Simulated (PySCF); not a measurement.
Ge(H)2(SeH)2 (GeH₄Se₂), SMILES [GeH2]([SeH])[SeH].

Coordinates come from a PBE-D3(BJ)/def2-SVP optimisation. This is a generated structure with no PubChem entry under its InChIKey; it may be hypothetical. Other conformers were not sampled.

Calculation: PySCF with PBE-D3(BJ)/def2-SVP.

Frequencies are harmonic and unscaled.

```
mode  ν (cm⁻¹)  IR (km/mol)  moving atoms (share of kinetic energy)
----  --------  -----------  --------------------------------------
1           76          0.0                Se 64 %, Ge 24 %, H 12 %
2          164         15.6                                  H 93 %
3          175         11.3                          H 90 %, Se 8 %
4          255          5.0                        Se 58 %, Ge 41 %
5          295         26.2                        Ge 58 %, Se 40 %
6          387          7.9                                  H 95 %
7          544          0.8                                  H 99 %
8          620         48.7                                  H 96 %
9          711          5.8                                  H 98 %
10         731        108.3                                  H 97 %
11         815         69.2                                  H 99 %
12        2066         83.0                                  H 99 %
13        2086         87.8                                  H 98 %
14        2360         13.3                                  H 99 %
15        2361          2.5                                  H 99 %
```
